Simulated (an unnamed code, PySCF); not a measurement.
C2H11FSi3, SMILES F[C@H]([SiH2]C[SiH3])[SiH3].

Geometry optimised at B3LYP-D3(BJ)/def2-SVP. The structure was generated by enumeration; whether it is a known compound was not checked. Other conformers were not sampled.

Vertical ionisation energy (IE) and electron affinity (EA) in eV. Rows of orbital energies are one-electron estimates. Where ΔSCF, EOM or ADC give a negative EA the extra electron is unbound and the value depends on the basis.

```tsv
level	IE	EA
−ε(HOMO), −ε(LUMO), CAM-B3LYP/def2-TZVP (PySCF)	9.51	-0.88
−ε(HOMO), −ε(LUMO), PBE/def2-TZVP (PySCF)	…	…
ΔSCF, CAM-B3LYP/def2-SVPD (unnamed code), final states of multiplicity 2 and 2	10.22	-1.32
ΔSCF, PBE/def2-SVPD (unnamed code), final states of multiplicity 2 and 2	9.48	-0.86
```

Problem. What belongs in the gaps? (Estimate from the structure and the level; the computed values follow.)

Solution. 
- −ε(HOMO), −ε(LUMO), PBE/def2-TZVP (PySCF), IE: 6.79
- −ε(HOMO), −ε(LUMO), PBE/def2-TZVP (PySCF), EA: 0.99

Problem. What vertical singlet–triplet gap does ΔSCF give with CAM-B3LYP/def2-SVPD (unnamed code) and with PBE/def2-SVPD (unnamed code)? (Estimate from the structure and the level; the computed values follow.)

Solution. 6.56 and 5.72 eV (triplet above singlet where positive).
